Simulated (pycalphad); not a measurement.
# Effect of Li content in Al-Li-Cu

CALPHAD calculation (pycalphad, COST 507 light-alloy database (1999)), 1 atm. The data set is of 1999 and partly superseded. Amounts are mole fractions of atoms.

```tsv
alloy	liquidus (°C)	first solid	solidus (°C)	phases at 267 °C
Al-1.77Li-1.5Cu (at.%)	652	FCC_A1	569	FCC_A1 0.95, ALCULI_T1 0.03, ALCULI_TB 0.02
Al-3.53Li-1.5Cu (at.%)	651	FCC_A1	557	FCC_A1 0.93, ALCULI_T1 0.05, ALCULI_T2 0.02
Al-7.07Li-1.5Cu (at.%)	648	FCC_A1	542	FCC_A1 0.86, ALCULI_T2 0.14
Al-21.21Li-1.5Cu (at.%)	606	FCC_A1	566	FCC_A1 0.55, ALLI 0.32, ALCULI_T2 0.14
Al-28.28Li-1.5Cu (at.%)	617	ALLI	566	ALLI 0.48, FCC_A1 0.38, ALCULI_T2 0.14
```

Database names, with the compositions (at.%) that they take in these runs: ALCULI_TB: Al 60 Cu 32 Li 8; ALCULI_T1: Al 50 Li 25 Cu 25; ALCULI_T2: Al 57 Li 32 Cu 11; ALLI: Al 53 Li 46. FCC_A1 is fcc.
